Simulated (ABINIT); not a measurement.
ABINIT run on MoSi₂ (I4/mmm, 3 atoms in the cell): zone-centre phonon calculation.

Level of theory: PBE, norm-conserving pseudopotentials (PseudoDojo nc-sr-05 PBE standard) (plane waves; ABINIT).

Input as run:

```
# MoSi2, PseudoDojo nc-sr-05 PBE standard
pp_dirpath "./"
pseudos "Si.upf, Mo.upf"
acell 3*1.0
rprim
        -3.0178453779    3.0178453779    7.3800891640
         3.0178453779   -3.0178453779    7.3800891640
         3.0178453779    3.0178453779   -7.3800891640
natom 3
ntypat 2
znucl 14 42
typat 1 1 2
xred
         0.6650000000    0.6650000000    0.0000000000
         0.3350000000    0.3350000000    0.0000000000
         0.0000000000    0.0000000000    0.0000000000
ecut 40 Ha
occopt 7
tsmear 0.1 eV
nband 16
kptopt 1
ngkpt 7 7 7
nshiftk 1
shiftk 0 0 0
istwfk *1
nstep 80
toldfe1 3.7e-05
ndtset 2
prtwf1 1
getwfk2 1
kptopt2 2
nqpt2 1
qpt2 0 0 0
tolvrs2 1.0e-09
rfphon2 1
asr 0
prtvol 1
enunit 2
```

The program printed (abridged):

```
--- !BeginCycle
solver: {iscf: 7, nstep: 80, nline: 4, wfoptalg: 0, }
tolerances: {toldfe: 3.70E-05, }
...

     iter   Etot(hartree)      deltaE(h)  residm     vres2
 ETOT  1  -78.651624571340    -7.865E+01 8.124E-02 1.139E+03
 ETOT  2  -78.497088125855     1.545E-01 4.875E-02 3.746E+03
 ETOT  3  -78.794794742121    -2.977E-01 2.177E-02 5.500E+00
 ETOT  4  -78.795423218174    -6.285E-04 7.515E-03 2.058E-01
 ETOT  5  -78.795440885562    -1.767E-05 1.191E-03 1.822E-02
 ETOT  6  -78.795442315194    -1.430E-06 1.304E-03 1.096E-04
 At SCF step    6, etot is converged :
  for the second time, diff in etot=  1.430E-06 < toldfe=  3.700E-05

 Cartesian components of stress tensor (hartree/bohr^3)
  sigma(1 1)= -1.54283515E-04  sigma(3 2)=  0.00000000E+00
  sigma(2 2)= -1.54283515E-04  sigma(3 1)=  0.00000000E+00
  sigma(3 3)= -1.88380256E-04  sigma(2 1)=  0.00000000E+00

 ----iterations are completed or convergence reached----

 reduced coordinates (array xred) for    3 atoms
       0.665000000000      0.665000000000      0.000000000000
       0.335000000000      0.335000000000      0.000000000000
       0.000000000000      0.000000000000      0.000000000000
 cartesian forces (eV/Angstrom) at end:
    1     -0.00000000000000     0.00000000000000     0.03869023142829
    2      0.00000000000000    -0.00000000000000    -0.03869023142829
   [... lines left out ...]
 Fermi (or HOMO) energy (hartree) =   0.46993   Average Vxc (hartree)=  -0.45660
 Fermi (or HOMO) energy (eV) =  12.78733   Average Vxc (eV)= -12.42479
total_energy        : -7.87954423151935E+01
-Cartesian components of stress tensor (GPa)         [Pressure=  4.8736E+00 GPa]
 Unit cell volume ucvol=  2.6885342E+02 bohr^3
   [... lines left out ...]
-  3.238798E+02  3.351475E+02  3.351475E+02  4.485497E+02
 Phonon frequencies in Thz     :
- -8.249253E-01 -8.249253E-01 -1.205119E-01  8.400806E+00  8.400806E+00
-  9.709672E+00  1.004747E+01  1.004747E+01  1.344718E+01
 Phonon energies in Kelvin  :
- -3.959012E+01 -3.959012E+01 -5.783652E+00  4.031746E+02  4.031746E+02
-  4.659902E+02  4.822019E+02  4.822019E+02  6.453622E+02

 Calculation completed.
```

The run converged in 6 iterations. 

Summary of the result:
| Quantity | Value |
|---|---|
| Free energy E − TS | -2144.13 eV |
| Fermi level (on the code's own zero) | 12.79 eV |
| Pressure | 4.87 GPa |
| Largest force (vector length) | 0.039 eV/Å |
| Zone-centre frequencies (cm⁻¹; negative means imaginary; no sum rule applied) | -28, -28, -4, 280, 280, 324, 335, 335, 449 |

The starting cell has typed, rounded lattice constants, without a prior relaxation at this level. Its lattice was rescaled by up to half a per cent. Spin polarisation is off. With a pressure of about 5 GPa the cell is away from its equilibrium volume at this level.

Cost on one core of a shared machine: roughly 20 min.
